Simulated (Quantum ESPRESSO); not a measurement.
# A self-consistent single point of Ca3WO6 (P1, 20 atoms in the cell) with Quantum ESPRESSO

Level of theory: LDA (PZ), GBRV 1.5 ultrasoft (LDA) pseudopotentials (plane waves; Quantum ESPRESSO 7.5).

Input as run:

```fortran
&control
   calculation = 'scf'
   outdir = './out'
   pseudo_dir = './'
   tprnfor = .true.
   tstress = .true.
/
&system
   ibrav = 0
   nat = 20
   ntyp = 3
   ecutwfc = 40
   ecutrho = 320
   occupations = 'smearing'
   smearing = 'fd'
   degauss = 0.0073499
/
&electrons
   conv_thr = 1.0d-10
   mixing_beta = 0.7
/
ATOMIC_SPECIES
Ca    40.0780  ca_lda_v1.uspp.F.UPF
W    183.8400  w_lda_v1.2.uspp.F.UPF
O     15.9990  o_lda_v1.2.uspp.F.UPF
CELL_PARAMETERS angstrom
   5.5517500000     0.0000000000     0.0000000000
   0.0000000000     5.8100400000     0.0000000000
  -5.5249900000     0.0000000000     8.0065550000
ATOMIC_POSITIONS crystal
Ca    0.2204730000    0.4398370000    0.7420490000
Ca    0.7722120000    0.9479100000    0.7543980000
Ca    0.7617800000    0.5538160000    0.2558040000
Ca    0.2115580000    0.0648050000    0.2386920000
Ca   -0.0091790000    0.5084660000    0.0061670000
Ca    0.0069590000   -0.0001630000    0.4921470000
W     0.5093400000   -0.0049180000   -0.0055710000
W     0.5012490000    0.5109510000    0.5013280000
O     0.2680210000    0.7246640000    0.9280000000
O     0.7460160000    0.2227620000    0.5675700000
O     0.7308520000    0.2750850000    0.0678400000
O     0.2532890000    0.7814720000    0.4314390000
O     0.1647340000    0.1770250000    0.9508430000
O     0.8258400000    0.6634020000    0.5498680000
O     0.8329890000    0.8227420000    0.0563310000
O     0.1732980000    0.3224380000    0.4551390000
O     0.3996780000    0.0538350000    0.7794810000
O     0.6266190000    0.5505650000    0.7332690000
O     0.6205630000    0.9389170000    0.2252350000
O     0.3837110000    0.4463880000    0.2699720000
K_POINTS automatic
5 4 3  0 0 0
```

Log, with long lists cut:

```
     G-vector sticks info
     --------------------
     sticks:   dense  smooth     PW     G-vecs:    dense   smooth      PW
     Sum        2937    1471    425               168535    59531    9283

     bravais-lattice index     =            0
     lattice parameter (alat)  =      10.4913  a.u.
     unit-cell volume          =    1742.8151 (a.u.)^3
     number of atoms/cell      =           20
     number of atomic types    =            3
     number of electrons       =       160.00
     number of Kohn-Sham states=           96
     kinetic-energy cutoff     =      40.0000  Ry
     charge density cutoff     =     320.0000  Ry
     scf convergence threshold =      1.0E-10
     mixing beta               =       0.7000
     number of iterations used =            8  plain     mixing
     Exchange-correlation= SLA  PZ   NOGX NOGC
                           (   1   1   0   0   0   0   0)

     crystal axes: (cart. coord. in units of alat)
               a(1) = (   1.000000   0.000000   0.000000 )
               a(2) = (   0.000000   1.046524   0.000000 )
               a(3) = (  -0.995180   0.000000   1.442168 )

     reciprocal axes: (cart. coord. in units 2 pi/alat)
               b(1) = (  1.000000 -0.000000  0.690058 )
               b(2) = (  0.000000  0.955544 -0.000000 )
               b(3) = (  0.000000  0.000000  0.693401 )

     ./ca_lda_v1.uspp.F.UPF
     Pseudo is Ultrasoft + core correction, Zval = 10.0
     Using radial grid of  845 points,  6 beta functions with:
     Q(r) pseudized with  8 coefficients,  rinner =    1.500   1.500   1.500
                                                       1.500   1.500

     ./w_lda_v1.2.uspp.F.UPF
     Pseudo is Ultrasoft + core correction, Zval = 14.0
     Using radial grid of  923 points,  8 beta functions with:
     Q(r) pseudized with  6 coefficients,  rinner =    1.350   1.350   1.350
   [... lines left out ...]
        14        O      tau(  14) = (   0.2786224   0.6942662   0.7930019  )
        15        O      tau(  15) = (   0.7769295   0.8610193   0.0812388  )
        16        O      tau(  16) = (  -0.2796472   0.3374391   0.6563868  )
        17        O      tau(  17) = (  -0.3760458   0.0563396   1.1241424  )
        18        O      tau(  18) = (  -0.1031156   0.5761795   1.0574969  )
        19        O      tau(  19) = (   0.3964137   0.9825992   0.3248267  )
        20        O      tau(  20) = (   0.1150403   0.4671558   0.3893449  )

     number of k points=    31  Fermi-Dirac smearing, width (Ry)=  0.0073
                       cart. coord. in units 2pi/alat
        k(    1) = (   0.0000000   0.0000000   0.0000000), wk =   0.0333333
        k(    2) = (   0.0000000   0.0000000   0.2311335), wk =   0.0666667
        k(    3) = (   0.0000000   0.2388860   0.0000000), wk =   0.0666667
   [... 28 lines left out ...]

     Dense  grid:   168535 G-vectors     FFT dimensions: (  60,  64, 108)

     Smooth grid:    59531 G-vectors     FFT dimensions: (  45,  45,  75)

     Initial potential from superposition of free atoms

     starting charge     159.7711, renormalised to     160.0000

     negative rho (up, down):  1.214E-01 0.000E+00
     Self-consistent Calculation

     iteration #  1     ecut=    40.00 Ry     beta= 0.70
     Davidson diagonalization with overlap
     ethr =  1.00E-02,  avg # of iterations =  2.0

     negative rho (up, down):  1.191E-01 0.000E+00

     total energy              =   -1154.26193542 Ry
     estimated scf accuracy    <       6.65436144 Ry

     iteration #  2     ecut=    40.00 Ry     beta= 0.70
     Davidson diagonalization with overlap
     ethr =  4.16E-03,  avg # of iterations =  5.0

     negative rho (up, down):  1.270E-01 0.000E+00

     total energy              =   -1151.37300442 Ry
     estimated scf accuracy    <      33.90339022 Ry

     iteration #  3     ecut=    40.00 Ry     beta= 0.70
     Davidson diagonalization with overlap
     ethr =  4.16E-03,  avg # of iterations =  3.0

     negative rho (up, down):  1.253E-01 0.000E+00

     total energy              =   -1157.68308993 Ry
     estimated scf accuracy    <       2.05255582 Ry

   [... 13 blocks of this kind left out ...]

     iteration # 17     ecut=    40.00 Ry     beta= 0.70
     Davidson diagonalization with overlap
     ethr =  1.74E-12,  avg # of iterations =  2.0

     negative rho (up, down):  1.240E-01 0.000E+00

     total energy              =   -1157.85016764 Ry
     estimated scf accuracy    <          2.2E-10 Ry

     iteration # 18     ecut=    40.00 Ry     beta= 0.70
     Davidson diagonalization with overlap
     ethr =  1.37E-13,  avg # of iterations =  4.7

     negative rho (up, down):  1.240E-01 0.000E+00
     End of self-consistent calculation

          k = 0.0000 0.0000 0.0000 (  7435 PWs)   bands (ev):

   -66.4838 -66.2237 -30.8405 -30.6617 -30.6408 -30.5630 -30.5113 -30.4714
   -29.7083 -29.6934 -29.6537 -29.6028 -28.9238 -28.8651 -11.4713 -11.4309
   -11.3261 -11.2462 -11.2199 -11.1414 -11.0943 -11.0461 -11.0031 -10.9952
   -10.9521 -10.9451 -10.5922 -10.5491 -10.5249 -10.4540 -10.3858 -10.3252
    -9.1692  -8.6214  -8.4333  -8.2447  -8.0655  -7.8745  -7.3360  -7.1619
    -7.0972  -6.9128  -6.8668  -6.8146   3.0357   3.1475   3.3841   3.4584
     3.5174   3.6090   3.7440   3.8236   3.9013   4.0043   4.1166   4.4537
     5.1884   5.4203   5.6519   5.7204   5.8058   5.8070   6.2728   6.3430
     6.5163   6.5806   6.6750   6.8294   6.8954   6.9154   7.0081   7.1435
     7.1510   7.2428   7.3520   7.4730   7.4948   7.5922   7.6777   7.6973
    10.8849  11.0146  11.1096  11.3057  11.5735  11.8204  13.2105  13.9524
    14.0908  14.2261  14.4041  14.5289  14.5740  14.6575  14.7193  14.7694

          k = 0.0000 0.0000 0.2311 (  7462 PWs)   bands (ev):

   -66.4838 -66.2237 -30.8407 -30.6619 -30.6409 -30.5632 -30.5115 -30.4716
   -29.7073 -29.6944 -29.6535 -29.6030 -28.9237 -28.8651 -11.4593 -11.4183
   -11.2987 -11.2658 -11.2509 -11.1815 -11.0806 -11.0328 -11.0115 -10.9879
   -10.9640 -10.9502 -10.5734 -10.5518 -10.5451 -10.4448 -10.4195 -10.3505
    -9.0146  -8.6758  -8.3419  -8.2144  -8.0507  -7.7657  -7.3572  -7.2647
    -7.1526  -6.9711  -6.9042  -6.8473   3.1365   3.2507   3.3579   3.4720
     3.5695   3.6607   3.7921   3.8393   3.9632   3.9899   4.1344   4.2958
     5.3945   5.4804   5.6509   5.6688   5.7480   5.8191   6.1888   6.3843
     6.4190   6.4446   6.5912   6.6622   6.7717   6.9072   7.0015   7.1068
     7.1818   7.2375   7.2852   7.4645   7.5266   7.6228   7.6496   7.7367
    10.9799  11.1305  11.1818  11.3325  11.5862  11.7400  13.6767  13.9664
    14.0978  14.1985  14.3109  14.4659  14.5591  14.6384  14.7386  14.8528

   [... 29 blocks of this kind left out ...]

     the Fermi energy is     9.4115 ev

!    total energy              =   -1157.85016764 Ry
   [... lines left out ...]
     atom    9 type  3   force =    -0.01365026   -0.00976202   -0.01262176
     atom   10 type  3   force =    -0.01963060    0.01643867   -0.00015640
     atom   11 type  3   force =     0.01761528    0.01675911    0.01653301
     atom   12 type  3   force =     0.03524839   -0.02837969   -0.00091367
     atom   13 type  3   force =     0.01346050   -0.01502399   -0.00040503
     atom   14 type  3   force =     0.06799043    0.06279987    0.00791605
     atom   15 type  3   force =     0.05748839   -0.02211918    0.01005126
     atom   16 type  3   force =     0.00601717    0.01309203   -0.00843147
     atom   17 type  3   force =     0.02076017    0.00373496   -0.05989373
     atom   18 type  3   force =    -0.00892878    0.00881490   -0.03930509
     atom   19 type  3   force =    -0.01367011    0.00644574   -0.00029325
     atom   20 type  3   force =    -0.02040585    0.01094233    0.03830106

     Total force =     0.254289     Total SCF correction =     0.000023

     negative rho (up, down):  1.240E-01 0.000E+00
          total   stress  (Ry/bohr**3)                   (kbar)     P=      -51.85
  -0.00029180   0.00008545   0.00002821          -42.92       12.57        4.15
   0.00008545  -0.00037050   0.00002526           12.57      -54.50        3.72
   0.00002821   0.00002526  -0.00039510            4.15        3.72      -58.12

   JOB DONE.
```

The run converged in 18 iterations.

The starting cell comes from a database of published, mostly measured structures (it also holds non-ambient and calculated ones), without a prior relaxation at this level. Its atoms were displaced at random from the sites of space group no. 14. With a pressure of about -5 GPa the cell is away from its equilibrium volume at this level. Forces in this geometry exceed 1 eV/Å.

Cost on one core of a shared machine: roughly 10 min.
